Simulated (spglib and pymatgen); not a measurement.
Space group P-62m (No. 189); a = b = 7.932 Å, c = 3.893 Å, α = β = 90.00°, γ = 120.00°

| atom | site | symmetry | x | y | z |
|---|---|---|---|---|---|
| Nd | 3g | m2m | 0.4029 | 0.4029 | 0.5000 |
| Tl | 3f | m2m | 0.0000 | 0.2641 | 0.0000 |
| Pd | 2c | -6.. | 0.3333 | 0.6667 | 0.0000 |
| Pd | 1b | -62m | 0.0000 | 0.0000 | 0.5000 |

The cell is strained by -3 % along [010]; perpendicular directions and fractional coordinates are kept.

Give the symmetry of the changed crystal and its independent sites.

Orthorhombic, point group mm2 (order 4, from 12), Pearson symbol oS18. Sites in one of the equivalent settings:

Space group Amm2 (No. 38); a = 3.893 Å, b = 13.739 Å, c = 7.694 Å, α = 90.00°, β = 90.00°, γ = 90.00°

```tsv
atom	site	symmetry	x	y	z
Nd	4e	m..	0.5000	0.2986	0.2986
Nd	2b	mm2	0.5000	0.5000	0.9029
Tl	4d	m..	0.0000	0.1321	0.1321
Tl	2a	mm2	0.0000	0.0000	0.7359
Pd	4d	m..	0.0000	0.3333	0.0000
Pd	2b	mm2	0.5000	0.5000	0.5000
```

The structure is the DFT-relaxed one (GGA, GGA+U or r2SCAN) of Materials Project entry mp-30799. Analysis: spglib and pymatgen, 0.01 Å.
